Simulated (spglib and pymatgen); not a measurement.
Space group Fm-3m (No. 225); a = b = c = 13.4793 Å, α = β = γ = 90.00°

```csv
atom,site,symmetry,x,y,z
Zr,24e,4m.m,0.0000,0.0000,0.1999
Zr,32f,.3m,0.3832,0.3832,0.3832
Zr,32f,.3m,0.1631,0.1631,0.1631
Os,4a,m-3m,0.0000,0.0000,0.0000
Os,4b,m-3m,0.5000,0.5000,0.5000
Os,24d,m.mm,0.0000,0.2500,0.2500
```

Q: Do the factor-group analysis of the Γ-point phonons.

A: Point group m-3m, 30 atoms in the primitive cell, 90 modes. Γ = 3A1g + 3Eg + 3T1g + 5T2g + 3A2u + 3Eu + 11T1u + 5T2u. Acoustic: T1u. IR active: 10T1u. Raman active: 3A1g + 3Eg + 5T2g. Silent: 3T1g + 3A2u + 3Eu + 5T2u. (Labels as in phonopy's character tables, standard setting.)

The structure is the DFT-relaxed one (GGA, GGA+U or r2SCAN) of Materials Project entry mp-1193087. Worked out with spglib and pymatgen to 0.01 Å.
